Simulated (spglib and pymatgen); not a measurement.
```
CELL_PARAMETERS angstrom
      9.40046     0.00000     0.00000
     -4.70023     8.14104     0.00000
      0.00000     0.00000     4.59744
ATOMIC_POSITIONS crystal
  Na 0.33333 0.66667 0.25000
  Na 0.66667 0.33333 0.75000
  Te 0.38210 0.08533 0.25000
  Te 0.61790 0.91467 0.75000
  Te 0.29677 0.38210 0.75000
  Te 0.70323 0.61790 0.25000
  Te 0.91467 0.29677 0.25000
  Te 0.08533 0.70323 0.75000
  Mo 0.13764 0.17882 0.25000
  Mo 0.86236 0.82118 0.75000
  Mo 0.95882 0.13764 0.75000
  Mo 0.04118 0.86236 0.25000
  Mo 0.82118 0.95882 0.25000
  Mo 0.17882 0.04118 0.75000
```

Problem. Give it as an XYZ file.

Solution. 
```xyz
14
Lattice="9.4005 0.0000 0.0000 -4.7002 8.1410 0.0000 0.0000 0.0000 4.5974" Properties=species:S:1:pos:R:3 pbc="T T T"
Na     0.0000     5.4274     1.1494
Na     4.7002     2.7137     3.4481
Te     3.1908     0.6947     1.1494
Te     1.5094     7.4464     3.4481
Te     0.9938     3.1107     3.4481
Te     3.7064     5.0304     1.1494
Te     7.2034     2.4160     1.1494
Te    -2.5032     5.7250     3.4481
Mo     0.4534     1.4558     1.1494
Mo     4.2469     6.6853     3.4481
Mo     8.3664     1.1205     3.4481
Mo    -3.6662     7.0205     1.1494
Mo     3.2128     7.8058     1.1494
Mo     1.4874     0.3352     3.4481
```

Coordinates from mp-976892 of the Materials Project (computed, not measured). Analysis: spglib and pymatgen, 0.01 Å.
